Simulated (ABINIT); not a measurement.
Input and output of a self-consistent single point for K₃InP₂ (Ibam, 12 atoms in the cell) (ABINIT).

Level of theory: PBEsol, PAW (JTH v2.0 PBE PAW, files made for PBE) (plane waves; ABINIT 10.0.3).

```
K3InP2
1.0
   -3.79008     7.16960     3.35704
    3.79008    -7.16960     3.35704
    3.79008     7.16960    -3.35704
K In P
6 2 4
Direct
  0.81589   0.79984   0.61573
  0.18411   0.20016   0.38427
  0.68411   0.29984   0.98395
  0.31589   0.70016   0.01605
  0.25000   0.75000   0.50000
  0.75000   0.25000   0.50000
  0.75000   0.75000   0.00000
  0.25000   0.25000   0.00000
  0.40317   0.31059   0.71376
  0.59683   0.68941   0.28624
  0.09683   0.81059   0.90742
  0.90317   0.18941   0.09258
```

Reference input (self-consistent single point, DFT, PBEsol, plane waves, PAW (JTH v2.0 PBE PAW, files made for PBE)): pseudos = [K.GGA_PBE-JTH.xml, In.GGA_PBE-JTH.xml, P.GGA_PBE-JTH.xml]; ecut = 42 Ry; pawecutdg = 84 Ry; pawxcdev = 0; ixc = -116133; occopt = 1; ngkpt = 3 3 3; nshiftk = 1; shiftk = 0 0 0; potentials = JTH v2.0 PBE PAW; nband = 54; kptopt = 1. This run's input differs from it in these lines:

```diff
@@ -26,4 +26,4 @@
       Angstrom
-ecut 42 Ry
-pawecutdg 84 Ry
+ecut 30 Ry
+pawecutdg 60 Ry
 pawxcdev 0
```

Output, abridged:

```
--- !BeginCycle
solver: {iscf: 17, nstep: 100, nline: 4, wfoptalg: 10, }
tolerances: {tolvrs: 1.00E-10, }
...

     iter   Etot(hartree)      deltaE(h)  residm     nres2
 ETOT  1  -312.50569312013    -3.125E+02 1.660E-01 9.729E+01
 ETOT  2  -313.79343880406    -1.288E+00 1.817E-02 5.380E+01
 ETOT  3  -313.71943143970     7.401E-02 4.846E-03 1.760E+01
 ETOT  4  -313.69113970376     2.829E-02 7.026E-03 1.618E+00
 ETOT  5  -313.68592771358     5.212E-03 1.608E-03 1.927E-01
   [... 15 lines left out ...]
 ETOT 21  -313.68602125604    -6.668E-11 3.639E-05 1.584E-08
 ETOT 22  -313.68602125601     3.160E-11 6.429E-05 3.810E-09
 ETOT 23  -313.68602125601     1.478E-12 3.880E-05 5.207E-10
 ETOT 24  -313.68602125601    -2.046E-12 6.551E-05 8.072E-11
 At SCF step   24       nres2   =  8.07E-11 < tolvrs=  1.00E-10 =>converged.

 Cartesian components of stress tensor (hartree/bohr^3)
  sigma(1 1)= -1.29878993E-05  sigma(3 2)=  0.00000000E+00
  sigma(2 2)= -1.21568201E-05  sigma(3 1)=  0.00000000E+00
  sigma(3 3)= -2.11435677E-05  sigma(2 1)=  0.00000000E+00

 ----iterations are completed or convergence reached----

 reduced coordinates (array xred) for   12 atoms
       0.815890000007      0.799840000013      0.615730000010
       0.184110000003      0.200159999997      0.384269999990
       0.684110000003      0.299840000013      0.983950000006
       0.315890000007      0.700159999997      0.016049999994
       0.250000000005      0.750000000005      0.500000000000
       0.750000000005      0.250000000005      0.500000000000
   [... lines left out ...]
 Fermi (or HOMO) energy (hartree) =   0.12540   Average Vxc (hartree)=  -0.30203
 Fermi (or HOMO) energy (eV) =   3.41234   Average Vxc (eV)=  -8.21855
   [... lines left out ...]
local_psp           : -3.24694884546620E+02
total_energy        : -3.13686021888697E+02
total_energy_eV     : -8.53583075312970E+03
...

-Cartesian components of stress tensor (GPa)         [Pressure=  4.5395E-01 GPa]
- sigma(1 1)= -3.82117125E-01  sigma(3 2)=  0.00000000E+00
- sigma(2 2)= -3.57665935E-01  sigma(3 1)=  0.00000000E+00
- sigma(3 3)= -6.22065133E-01  sigma(2 1)=  0.00000000E+00

 Calculation completed.
```

The run converged in 24 iterations. Against the reference run the free energy rises by 19.5 meV/atom, the pressure moves little (0.52 to 0.45 GPa), the largest force moves little (0.188 to 0.191 eV/Å) and the gap on the mesh stays at 0.877 eV.

The starting cell comes from a database of computed structures (which also holds hypothetical and non-ambient phases and stackings), without a prior relaxation at this level. Its lattice was rescaled by a random factor within 2.5 % of one. The potentials were made for another functional than the one used. At the lowered cutoff the pressure carries the error of an incomplete plane-wave basis.

Cost on one core of a shared machine: roughly 8 min.
